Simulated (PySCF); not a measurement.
Gas-phase reaction: H3SiSiCl3 + 2 H → 2 SiH2Cl + HCl

Method: PySCF energies (xtb for GFN2) plus ideal-gas RRHO corrections (1 bar). † marks an energy on the PBE0/def2-TZVP geometry and frequencies; other levels use their own. MP2 freezes the core. 6-31G* has spherical d functions here. Open shells (unrestricted): H (multiplicity 2), SiH2Cl (multiplicity 2); the rest are closed-shell singlets. GFN2 has no spin-polarisation term. H3SiSiCl3, SiH2Cl: computed as isolated molecules; such fragments, hydroxides, amides, oligomers or adducts are transient or little studied in the gas. MP2 isn't extrapolated to the basis-set limit.

```csv
level,"ΔH°(298 K), kJ"
GFN2-xTB,-168
HF/6-31G*,___
HF/def2-TZVP†,___
MP2/def2-SVP†,1
PBE/def2-SVP,-19
PBE0/def2-SVP†,___
r2SCAN/def2-TZVP†,___
ωB97X-V/def2-TZVP†,-8
```

**Question.** What belongs in the gaps?

**Answer.** 
- HF/6-31G*, ΔH°(298 K), kJ: -16
- HF/def2-TZVP†, ΔH°(298 K), kJ: -29
- PBE0/def2-SVP†, ΔH°(298 K), kJ: -18
- r2SCAN/def2-TZVP†, ΔH°(298 K), kJ: -34
